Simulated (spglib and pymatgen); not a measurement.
```cif
data_Al4Ge8Sr6
_chemical_formula_sum 'Sr6 Al4 Ge8'
_space_group_name_H-M_alt 'C2/m'
_space_group_IT_number 12
_space_group_name_Hall '-C 2y'
_cell_length_a 12.72141
_cell_length_b 4.17909
_cell_length_c 8.87176
_cell_angle_alpha 90.000
_cell_angle_beta 110.428
_cell_angle_gamma 90.000
loop_
_atom_site_label
_atom_site_type_symbol
_atom_site_symmetry_multiplicity
_atom_site_Wyckoff_symbol
_atom_site_fract_x
_atom_site_fract_y
_atom_site_fract_z
_atom_site_occupancy
Sr1 Sr 4 i 0.39467 0.00000 0.31355 1
Sr2 Sr 2 a 0.00000 0.00000 0.00000 1
Al1 Al 4 i 0.29479 0.00000 0.64886 1
Ge1 Ge 4 i 0.21189 0.50000 0.05598 1
Ge2 Ge 4 i 0.10797 0.00000 0.39157 1
```

How many optical modes are there at Γ, of which symmetry, and which show in IR and Raman spectra?

Point group 2/m, 9 atoms in the primitive cell, 27 modes. Γ = 8Ag + 4Bg + 5Au + 10Bu. Acoustic: Au + 2Bu. IR active: 4Au + 8Bu. Raman active: 8Ag + 4Bg. Silent: none. (Labels as in phonopy's character tables, standard setting.)

Structure: Materials Project mp-571216, relaxed with DFT. By spglib and pymatgen, symprec 0.01 Å.
